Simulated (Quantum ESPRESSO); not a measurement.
Field gradients of Sr(CdP)₂ from the PAW reconstruction of the field gradient on a scalar-relativistic PBE ground state (a modified build of Quantum ESPRESSO, JTH datasets). The input of pw.x:

```
&CONTROL
  calculation = 'scf'
  prefix = 'x'
  pseudo_dir = './pseudo'
  outdir = './out'
  tprnfor = .true.
/
&SYSTEM
  ibrav = 0
  nat = 5
  ntyp = 3
  ecutwfc = 40
  ecutrho = 160
  occupations = 'fixed'
  nbnd = 26
/
&ELECTRONS
  conv_thr = 1e-11
/
ATOMIC_SPECIES
Sr 87.620 Sr.GGA_PBE-JTH.UPF
Cd 112.414 Cd.GGA_PBE-JTH.UPF
P 30.974 P.GGA_PBE-JTH.UPF
CELL_PARAMETERS angstrom
    4.359519970422     0.000000000000     0.000000000000
   -2.179759985211     3.775455042691     0.000000000000
    0.000000000000     0.000000000000     7.311530000000
ATOMIC_POSITIONS crystal
Sr     0.000000000000     0.000000000000     0.000000000000
Cd     0.333333333333     0.666666666667     0.634870000000
Cd     0.666666666667     0.333333333333     0.365130000000
P      0.666666666667     0.333333333333     0.745670000000
P      0.333333333333     0.666666666667     0.254330000000
K_POINTS automatic
6 6 3 0 0 0
```
Geometry: a computed entry of the Materials Project; it was not checked against measured cells. It is Sr(CdP)2 in P-3m1; whether this form has been observed was not checked. Stability against distortions was not tested. Forces on the atoms reach 0.11 eV/Å at this level.

Vzz is the sum of three terms, each taken along its main axis: the smooth valence density, the ions (nucleus and frozen core) with the augmentation charges of all other spheres, and the all-electron minus smooth density in the atom's own sphere. The split hangs on the datasets.  Cores are frozen. Sr, Cd, P had no test against all-electron runs.

```
site             smooth valence density  ions and other spheres  own sphere  Vzz (a.u.)
---------------  ----------------------  ----------------------  ----------  ----------
Sr (atom 1)                      -0.015                   0.015  (withheld)  (withheld)
Cd (atoms 2, 3)                  -0.012                   0.005  (withheld)  (withheld)
P (atoms 4, 5)                    0.017                  -0.019  (withheld)  (withheld)
```

Q: What belongs in the gaps?

A: 
- Sr (atom 1), own sphere: 0.024
- Sr (atom 1), Vzz (a.u.): 0.024
- Cd (atoms 2, 3), own sphere: 0.297
- Cd (atoms 2, 3), Vzz (a.u.): 0.290
- P (atoms 4, 5), own sphere: -0.045
- P (atoms 4, 5), Vzz (a.u.): -0.046
